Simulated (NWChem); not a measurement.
System: C2H6O2Si; SMILES C=C[SiH](O)O

```xyz
11

Si     0.0265    -0.4934    -0.3707
O     -1.5779    -0.5781     0.1298
O      1.0497    -1.5310     0.4673
C      0.7085     1.2170    -0.0530
C     -0.1003     2.2688     0.1889
H     -0.0478    -0.8758    -1.8191
H     -1.7100    -0.3008     1.0544
H      0.8963    -2.4758     0.2913
H      1.8024     1.3793    -0.0651
H     -1.1986     2.1517     0.2068
H      0.2860     3.2859     0.3761
```
Atoms are numbered in this order, from 1.

Results from NWChem. Geometry: optimised at PBE-D3(BJ)/def2-SVP. Vzz is the largest principal value of the second derivative of the potential at the nucleus (NWChem prints the opposite sign); η is the asymmetry. Non-relativistic.

| level | Vzz O3 (a.u.) | η O3 |
|---|---|---|
| B3LYP/def2-TZVP | 1.389 | 0.55 |
| B3LYP/cc-pVTZ | 1.395 | 0.56 |
| PBE0/cc-pVTZ | 1.365 | 0.58 |
| PBE0/def2-SVP | [?] | 0.58 |

**Question.** Complete the blanks.

**Answer.** 
- PBE0/def2-SVP, Vzz O3 (a.u.): 1.406
